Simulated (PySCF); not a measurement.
Gas-phase reaction: 2 Si2H5 → 3 SiH2 + SiH4

Method: PySCF energies plus ideal-gas RRHO corrections (1 bar). † marks an energy on the PBE0/def2-TZVP geometry and frequencies; other levels use their own. MP2 and CCSD(T) freeze the core. 6-31G* has spherical d functions here. Open shells (unrestricted): Si2H5 (multiplicity 2); the rest are closed-shell singlets. Si2H5: computed as isolated molecules; such fragments, hydroxides, amides, oligomers or adducts are transient or little studied in the gas. MP2 isn't extrapolated to the basis-set limit; its ΔH°(298 K) is 401.7 kJ in def2-SVP and 410.6 kJ in def2-TZVPP. CCSD(T) isn't extrapolated to the basis-set limit; its ΔH°(298 K) is 353.8 kJ in def2-SVP and 370.5 kJ in def2-TZVPP. The harmonic model lacks anharmonicity and excited electronic states, which grow with temperature; levels with a mode under 35 cm⁻¹ are left out. Internal rotation in Si2H5 is treated as a harmonic vibration of one conformer, which makes the entropy rough.

ΔH° and ΔS° at 298 K: CCSD(T)/def2-SVP† 354 kJ, 243 J/K; HF/6-31G* 385 kJ, 248 J/K; MP2/def2-SVP† 402 kJ, 243 J/K; PBE/def2-TZVP† 426 kJ, 243 J/K.

Question: With the heat capacities included, give log10 K (1 bar) at 600, 800, 1000, 1800, 2500 K from CCSD(T)/def2-SVP†, HF/6-31G*, MP2/def2-SVP†, PBE/def2-TZVP†.

Answer: 
```json
[
 {"T (K)": "600", "CCSD(T)/def2-SVP†": "-18.3", "HF/6-31G*": "-20.6", "MP2/def2-SVP†": "-22.4", "PBE/def2-TZVP†": "-24.5"},
 {"T (K)": "800", "CCSD(T)/def2-SVP†": "-10.7", "HF/6-31G*": "-12.4", "MP2/def2-SVP†": "-13.8", "PBE/def2-TZVP†": "-15.4"},
 {"T (K)": "1000", "CCSD(T)/def2-SVP†": "-6.3", "HF/6-31G*": "-7.5", "MP2/def2-SVP†": "-8.8", "PBE/def2-TZVP†": "-10.0"},
 {"T (K)": "1800", "CCSD(T)/def2-SVP†": "1.3", "HF/6-31G*": "0.9", "MP2/def2-SVP†": "0.0", "PBE/def2-TZVP†": "-0.7"},
 {"T (K)": "2500", "CCSD(T)/def2-SVP†": "3.8", "HF/6-31G*": "3.6", "MP2/def2-SVP†": "2.8", "PBE/def2-TZVP†": "2.3"}
]
```
